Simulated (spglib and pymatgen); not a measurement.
## Tb(CuS)3 in R-3

```cif
data_Cu18S18Tb6
_chemical_formula_sum 'Tb6 Cu18 S18'
_space_group_name_H-M_alt 'R-3 :H'
_space_group_IT_number 148
_space_group_name_Hall '-R 3'
_cell_length_a 6.65889
_cell_length_b 6.65889
_cell_length_c 19.10424
_cell_angle_alpha 90.000
_cell_angle_beta 90.000
_cell_angle_gamma 120.000
loop_
_atom_site_label
_atom_site_type_symbol
_atom_site_symmetry_multiplicity
_atom_site_Wyckoff_symbol
_atom_site_fract_x
_atom_site_fract_y
_atom_site_fract_z
_atom_site_occupancy
Tb1 Tb 6 c 0.00000 0.00000 0.16654 1
Cu1 Cu 18 f 0.33392 0.00755 0.28986 1
S1 S 18 f 0.00118 0.33554 0.08206 1
```

Problem. What layers does a cut along (100) meet, and what is the surface unit cell?

Solution. Surface mesh 6.659 Å × 19.104 Å, angle 90.0°, area 127.21 Å². The stacking repeats (up to a lateral shift) every 1.922 Å. Layers (atoms within 0.1 Å grouped), per mesh:

```
layer  height (Å)       atoms  gap to next (Å)
-----  ----------  ----------  ---------------
1            0.04  Cu6 S6 Tb2             1.92
```

The structure is the DFT-relaxed one (GGA, GGA+U or r2SCAN) of Materials Project entry mp-1217848. (spglib and pymatgen; tolerance 0.01 Å.)
